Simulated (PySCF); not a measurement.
Gas-phase reaction: 2 WOF4 + H2O2 + F2O → 2 WF5OH + 3 O

Energies from PySCF, thermal terms from the rigid-rotor harmonic-oscillator model, ideal gas at 1 bar. S°(298 K) at PBE0/def2-TZVP differs from the NASA 1993 table for H2O2 (-8 J/mol/K); whether the harmonic model or the table's entry is off was not settled. † marks an energy on the PBE0/def2-TZVP geometry and frequencies. MP2 and CCSD(T) freeze the core. Open shells (unrestricted): O (multiplicity 3, electronic degeneracy 9); the rest are closed-shell singlets. Spin-orbit splitting is ignored; it lowers the true energy and changes the entropy of O. B3LYP is the form with VWN-RPA correlation. W: scalar-relativistic def2 core potential, no spin-orbit coupling. No R ln 2 is added for the mirror-image form of H2O2. WF5OH: computed as isolated molecules; such fragments, hydroxides, amides, oligomers or adducts are transient or little studied in the gas. MP2 isn't extrapolated to the basis-set limit; its ΔH°(298 K) is 245.1 kJ in def2-SVP and 337.3 kJ in def2-TZVPP. CCSD(T) isn't extrapolated to the basis-set limit. The harmonic model lacks anharmonicity and excited electronic states, which grow with temperature; levels with a mode under 35 cm⁻¹ are left out. Internal rotation in H2O2 is treated as a harmonic vibration of one conformer, which makes the entropy rough. Soft modes under 120 cm⁻¹ make the harmonic entropy rough for WOF4, WF5OH. Warning, large T1 diagnostic: WF5OH, WOF4 (CCSD(T)/def2-SVP†).

ΔH° and ΔS° at 298 K: B3LYP/def2-TZVP† 249 kJ, 124 J/K; BLYP/def2-TZVP† 361 kJ, 124 J/K; CCSD(T)/def2-SVP† 147 kJ, 124 J/K; HF/def2-TZVP† -492 kJ, 124 J/K; M06-2X/def2-TZVP† 238 kJ, 124 J/K; MP2/def2-TZVPP† 337 kJ, 124 J/K.

Question: With the heat capacities included, give log10 K (1 bar) at 500, 600, 800, 1000, 2000 K from B3LYP/def2-TZVP†, BLYP/def2-TZVP†, CCSD(T)/def2-SVP†, HF/def2-TZVP†, M06-2X/def2-TZVP†, MP2/def2-TZVPP†.

Answer: 
```
T (K)  B3LYP/def2-TZVP†  BLYP/def2-TZVP†  CCSD(T)/def2-SVP†  HF/def2-TZVP†  M06-2X/def2-TZVP†  MP2/def2-TZVPP†
-----  ----------------  ---------------  -----------------  -------------  -----------------  ---------------
500               -19.3            -30.9               -8.6           58.2              -18.2            -28.5
600               -14.8            -24.5               -5.8           49.8              -13.8            -22.4
800                -9.0            -16.3               -2.3           39.4               -8.3            -14.7
1000               -5.4            -11.2               -0.1           33.3               -4.9            -10.0
2000                2.0             -0.9                4.7           21.4                2.3             -0.2
```
